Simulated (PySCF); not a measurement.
Gas-phase reaction: 3 Sr(OH)2 = 3 SrOH + HO2 + H2O

Method: PySCF energies (xtb for GFN2) plus ideal-gas RRHO corrections (1 bar). The comparison is the NASA 1993 polynomial table, which mixes measured and estimated data. † marks an energy on the PBE0/def2-TZVP geometry and frequencies; other levels use their own. CCSD(T) freezes the core. Open shells (unrestricted): SrOH (multiplicity 2), HO2 (multiplicity 2); the rest are closed-shell singlets. GFN2 has no spin-polarisation term. Sr: scalar-relativistic def2 core potential, no spin-orbit coupling. CCSD(T) isn't extrapolated to the basis-set limit. The table's entry may be an old estimate for Sr(OH)2, SrOH, HO2 (not checked at source).

```csv
level,"ΔH°(298 K), kJ"
table,941.6
CCSD(T)/def2-SVP†,[?]
GFN2-xTB,[?]
PBE0/def2-SVP†,[?]
ωB97M-V/def2-TZVP†,951.4
ωB97X-V/def2-TZVP†,944.8
```

**Question.** Complete the blanks.

**Answer.** 
- CCSD(T)/def2-SVP†, ΔH°(298 K), kJ: 875.6
- GFN2-xTB, ΔH°(298 K), kJ: 412.6
- PBE0/def2-SVP†, ΔH°(298 K), kJ: 891.1
